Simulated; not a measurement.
## Input and output of a self-consistent single point for Na2Ca3Al2F14 (P1, 42 atoms in the cell) (unnamed code)

Method: PBEsol, default PAW files made with PBE (plane waves; the unnamed code).

Input:

Input for the unnamed code:
```yaml
crystal:
  lattice:
    - [-5.128500, 5.128500, 5.128500]
    - [5.128500, -5.128500, 5.128500]
    - [5.128500, 5.128500, -5.128500]
  atoms:
    - { symbol: Ca, position_ang: [4.794014, -0.010765, 2.663317] }
    - { symbol: Ca, position_ang: [0.353964, 0.011134, 7.653748] }
    - { symbol: Ca, position_ang: [2.559229, 4.831883, 0.042900] }
    - { symbol: Ca, position_ang: [7.663948, 0.332368, -0.033469] }
    - { symbol: Ca, position_ang: [-0.074574, 2.600421, 4.878860] }
    - { symbol: Ca, position_ang: [-0.018416, 7.706130, 0.387925] }
    - { symbol: Al, position_ang: [2.486163, 2.622941, 2.511201] }
    - { symbol: Al, position_ang: [-2.539869, 2.495559, 2.534628] }
    - { symbol: Al, position_ang: [2.491466, -2.514206, 2.553316] }
    - { symbol: Al, position_ang: [2.589934, 2.578774, -2.544033] }
    - { symbol: Na, position_ang: [0.872989, 0.879974, 0.823519] }
    - { symbol: Na, position_ang: [-0.911258, 4.289534, 0.914612] }
    - { symbol: Na, position_ang: [0.888902, -0.853475, 4.236910] }
    - { symbol: Na, position_ang: [4.293867, 0.875353, -0.904575] }
    - { symbol: F, position_ang: [1.377325, 3.174742, 1.237574] }
    - { symbol: F, position_ang: [3.725983, -3.211246, 6.308840] }
    - { symbol: F, position_ang: [6.649711, 1.945532, -1.342380] }
    - { symbol: F, position_ang: [3.694700, 3.140709, -1.268806] }
    - { symbol: F, position_ang: [1.286264, 1.469300, 3.222755] }
    - { symbol: F, position_ang: [6.408230, 3.778130, -3.147212] }
    - { symbol: F, position_ang: [-1.247733, 6.545812, 2.016906] }
    - { symbol: F, position_ang: [-1.259231, 3.765140, 3.190307] }
    - { symbol: F, position_ang: [3.133129, 1.166677, 1.454796] }
    - { symbol: F, position_ang: [-3.114502, 6.389275, 3.668329] }
    - { symbol: F, position_ang: [1.989863, -1.219614, 6.529334] }
    - { symbol: F, position_ang: [3.205102, -1.213142, 3.630101] }
    - { symbol: F, position_ang: [3.757693, 3.746482, 1.935455] }
    - { symbol: F, position_ang: [6.501123, 1.438339, 1.924623] }
    - { symbol: F, position_ang: [-1.399347, 1.389736, 8.439198] }
    - { symbol: F, position_ang: [6.510882, -1.375079, 3.207995] }
    - { symbol: F, position_ang: [1.869666, 3.773407, 3.728481] }
    - { symbol: F, position_ang: [1.952574, 6.425180, 1.446237] }
    - { symbol: F, position_ang: [8.340736, -1.461233, 1.403650] }
    - { symbol: F, position_ang: [3.220277, 6.497225, -1.446001] }
    - { symbol: F, position_ang: [3.727599, 1.872785, 3.680376] }
    - { symbol: F, position_ang: [1.473751, 1.856102, 6.543725] }
    - { symbol: F, position_ang: [1.379356, 8.292615, -1.389398] }
    - { symbol: F, position_ang: [-1.408968, 3.162731, 6.496625] }
    - { symbol: F, position_ang: [4.735221, 4.800086, 4.686398] }
    - { symbol: F, position_ang: [0.407700, 5.507532, -0.378858] }
    - { symbol: F, position_ang: [-0.448051, 0.346405, 5.606338] }
    - { symbol: F, position_ang: [5.522066, -0.407782, 0.337296] }
kpoints:
  mp_grid: { grid: [2, 2, 2] }
hamiltonian:
  xc: pbesol
  pseudopotentials: { kind: paw }
scf:
  occupations: { method: cold, width: 0.01 Ry }
output:
  forces: true
  eigenvalues: true
  stress: true
```

Output (repeated stretches shortened):

```
WARN basis.ecutwfc = 420 eV, the default
WARN dft: RAYON_NUM_THREADS=1 ignored (pool sized by the plan → 1); use --threads N
Pseudopotentials: kind: paw
Pseudopotential: Ca, paw, valence charge 10
Pseudopotential: Al, paw, valence charge 3
Pseudopotential: Na, paw, valence charge 9
Pseudopotential: F, paw, valence charge 7
Crystal: 42 atoms, lattice volume = 539.549 Å³
Basis set: ecut = 420 eV, 10473 PW (Γ), exchange–correlation on 120×120×120 points (8 copies of the dense FFT grid, shifted against one another)
Bands: 194, of which v1, the nominal top of the filled ones, is band 152 counted from 1 (151 counted from 0)
Symmetry: 1 space group operations
Space group: P1 (ITA 1), of the structure as read, at distance tolerance 8.1e-5 Å
k-points: 8
PAW frozen core: Ca, regenerated for the run's functional, and the local potential with it
PAW frozen core: Al, regenerated for the run's functional, and the local potential with it
PAW frozen core: Na, regenerated for the run's functional, and the local potential with it
PAW frozen core: F, regenerated for the run's functional, and the local potential with it
Initial density: superposition of atomic densities (neutral atoms: chi_scale 0, normalization atom), corrected by the library's trained network
Initial wavefunctions: pseudopotential atomic-orbital guess
Eigensolver: davidson
Functional: x = pbesol(κ = 0.804, μ = 0.12345679012345678), c = pbesol(β = 0.046)
SCF iter   1: F=—  HF=-41248.491811 eV  |F-HF|=—  |Δ(HF+E_count)|=         —  Δρ=1.39e-2  dr2=6.36e-1  ethr=1.77e-3  ⟨swp⟩=8.6  Hψ=7950  notcnv=0  defer=12
all-band conjugate gradients solve this SCF's bands
preconditioner: auto → Resta (q_TF=auto, 2.480 Å⁻¹)
SCF iter   2: F=—  HF=-41248.313637 eV  |F-HF|=—  |Δ(HF+E_count)|=   1.78e-1  S|Δr|=    0.00e0  Δρ=2.65e-3  dr2=1.68e-2  ethr=2.09e-4  ⟨swp⟩=2.4  Hψ=2556  notcnv=0  defer=107
SCF iter   3: F=—  HF=-41248.310057 eV  |F-HF|=—  |Δ(HF+E_count)|=   3.58e-3  S|Δr|=    0.00e0  Δρ=8.32e-4  dr2=2.91e-3  ethr=5.52e-6  ⟨swp⟩=2.0  Hψ=2320  notcnv=0  defer=107
SCF iter   4: F=—  HF=-41248.310416 eV  |F-HF|=—  |Δ(HF+E_count)|=   3.59e-4  S|Δr|=    0.00e0  Δρ=3.45e-4  dr2=4.21e-4  ethr=9.57e-7  ⟨swp⟩=2.0  Hψ=2448  notcnv=0  defer=107
SCF iter   5: F=—  HF=-41248.310430 eV  |F-HF|=—  |Δ(HF+E_count)|=   1.40e-5  S|Δr|=    0.00e0  Δρ=9.22e-5  dr2=3.87e-5  ethr=1.39e-7  ⟨swp⟩=2.1  Hψ=2241  notcnv=0  defer=107
SCF iter   6: F=—  HF=-41248.309062 eV  |F-HF|=—  |Δ(HF+E_count)|=   1.37e-3  S|Δr|=    0.00e0  Δρ=2.40e-5  dr2=3.18e-6  ethr=1.27e-8  ⟨swp⟩=2.0  Hψ=2290  notcnv=0  defer=111
SCF iter   7: F=—  HF=-41248.309064 eV  |F-HF|=—  |Δ(HF+E_count)|=   2.19e-6  S|Δr|=    0.00e0  Δρ=1.06e-5  dr2=5.70e-7  ethr=1.05e-9  ⟨swp⟩=2.0  Hψ=2431  notcnv=0  defer=116
SCF iter   8: F=—  HF=-41248.309064 eV  |F-HF|=—  |Δ(HF+E_count)|=   3.43e-7  S|Δr|=    0.00e0  Δρ=7.01e-6  dr2=1.73e-7  ethr=1.88e-10  ⟨swp⟩=2.0  Hψ=2400  notcnv=0  defer=116
SCF iter   9: F=-41248.309064 eV  HF=-41248.309064 eV  |F-HF|=7.71e-9  |Δ(HF+E_count)|=  3.20e-10  S|Δr|=    0.00e0  Δρ=1.28e-6  dr2=7.40e-9  ethr=3.29e-11  ⟨swp⟩=10.9  Hψ=7428  notcnv=0
SCF 1 converged in 9 iterations: F = -41248.309064 eV  dr2 = 7.40e-9
SCF converged after 9 iterations
Stability not checked (fill_not_monotonic)
Free energy (F): -41248.309064 eV
Harris-Foulkes:  -41248.309064 eV  (|F-HF|=7.71e-9)
Internal energy: -41248.309064 eV  (E = F + TS)
E sigma→0 (E₀):  -41248.309064 eV
Fermi energy:    5.303304 eV
Step filling:    the computed levels leave a gap of 6.9356 eV = 51.0 smearing widths
--- Per-component energies (eV) ---
  E_band       = -2747.598604
  E_kinetic    = 8067.191202
  E_local      = -26064.758732  (includes V_loc(G=0)·N_el)
  E_nonlocal   = 2953.698472
  E_hartree    = 9453.838669
  E_xc         = -3346.532488
  E_vxc        = -4201.283300  (∫ρ·V_xc dr)
  E_paw        = -13282.696924  (= ΣΔE_a)
  E_vpaw       = -2410.180987  (= ΣTr[D̂ρ^β])
  E_aug_tail   = 0.057436  (compensation charges beyond the density's cutoff)
  E_ewald      = -19031.303190
  E_core_change = 2.196491  (= ΣΔE_core)
  E_smearing   = 0.000000  (= −TS)
  E_closure    = -0.000000  (closes the sum)
  Σ components = -41248.309064   (vs F -41248.309064, Δ=0.00e0)
--- Forces (eV/Å), atoms counted from 1 ---
  atom   1  Ca    -0.16768847     0.51324321    -0.66503266
  atom   2  Ca     0.13120940     0.03130584     0.58711068
  atom   3  Ca     0.04968963    -0.48566121    -0.29263933
  atom   4  Ca     0.41168223    -0.05153438    -0.08992202
  atom   5  Ca     0.62971529    -0.28884641    -0.61290478
  atom   6  Ca    -0.21946955    -0.00901062    -0.66171287
   [... 31 lines left out ...]
  atom  38  F     -0.16156826     0.05059657     0.08998687
  atom  39  F     -0.00092235    -0.69306435     0.40105098
  atom  40  F     -0.01592142     0.23518467     0.25798076
  atom  41  F      0.15853421     0.47255046    -0.59981434
  atom  42  F     -0.02339524     0.15514897     0.54175243
  max |Σ_I F_I| component: 1.35e-5 eV/Å
--- Stress (GPa, compression-positive) ---
        0.673816       0.795063      -0.057540
        0.795063      -0.128046      -0.266136
       -0.057541      -0.266136       1.391724
  P = ⅓ Tr σ = 0.6458 GPa (6.458 kbar)
  The stress holds the Pulay correction. Without it, at fixed plane waves, as pw.x and ABINIT print it: P = -0.0003 GPa
--- Band table (eV; the first three rows and the last of 8) ---
  k-point 0: bands = ["-45.6621", "-45.3593", "-45.2703", "-45.2175", "-34.4777", "-34.2430", "-34.2056", "-34.0848", "-33.9835", "-33.8631", "-19.4480", "-19.2473", "-19.2428", "-19.0550", "-18.9185", "-18.8134", "-18.7758", "-18.7230", "-18.6600", [...]
  k-point 1: bands = ["-45.6621", "-45.3593", "-45.2703", "-45.2175", "-34.4777", "-34.2429", "-34.2056", "-34.0848", "-33.9835", "-33.8631", "-19.4493", "-19.2544", "-19.2426", "-19.0536", "-18.9196", "-18.8138", "-18.7903", "-18.7079", "-18.6568", [...]
  k-point 2: bands = ["-45.6621", "-45.3593", "-45.2703", "-45.2175", "-34.4777", "-34.2429", "-34.2056", "-34.0848", "-33.9835", "-33.8631", "-19.4484", "-19.2563", "-19.2383", "-19.0640", "-18.9152", "-18.8181", "-18.7760", "-18.7051", "-18.6531", [...]
  k-point 7: bands = ["-45.6621", "-45.3593", "-45.2703", "-45.2175", "-34.4777", "-34.2429", "-34.2056", "-34.0848", "-33.9835", "-33.8631", "-19.4558", "-19.2748", "-19.2264", "-19.0377", "-18.9201", "-18.8193", "-18.7909", "-18.7241", "-18.6308", [...]
```

The run converged in 9 iterations.

The starting cell comes from a database of published, mostly measured structures (it also holds non-ambient and calculated ones), without a prior relaxation at this level. Its atoms were displaced at random from the sites of space group no. 199. Forces in this geometry exceed 1 eV/Å. The unnamed code's pressure includes its estimate of the finite-basis (Pulay) stress. Without the estimate this run gives 0.00 GPa.

Cost on one core of a shared machine: roughly 60 s.
